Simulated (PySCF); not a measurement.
Gas-phase reaction: GaNH₂ + 2 H₂ = GaH₃ + NH₃

Computed with PySCF and rigid-rotor harmonic-oscillator thermochemistry at 1 bar. † marks an energy on the PBE0/def2-TZVP geometry and frequencies; other levels use their own. MP2 and CCSD(T) freeze the core. 6-31G* has spherical d functions here. All species are closed-shell singlets. Ga: all electrons, no relativistic terms. GaNH₂, GaH₃: computed as isolated molecules; such fragments, hydroxides, amides, oligomers or adducts are transient or little studied in the gas. MP2 isn't extrapolated to the basis-set limit. CCSD(T) isn't extrapolated to the basis-set limit.

| level | ΔH°(298 K), kJ |
|---|---|
| CCSD(T)/def2-SVP† | (withheld) |
| HF/6-31G* | (withheld) |
| HF/def2-TZVP† | -27 |
| MP2/def2-SVP† | (withheld) |
| PBE/def2-SVP | (withheld) |
| PBE0/def2-QZVP† | -17 |
| PBE0/def2-TZVP | -14 |
| LDA/def2-TZVP† | -23 |
| ωB97X-V/def2-TZVP† | -19 |

Question: Complete the blanks.

Answer: 
- CCSD(T)/def2-SVP†, ΔH°(298 K), kJ: -13
- HF/6-31G*, ΔH°(298 K), kJ: -37
- MP2/def2-SVP†, ΔH°(298 K), kJ: -17
- PBE/def2-SVP, ΔH°(298 K), kJ: 1
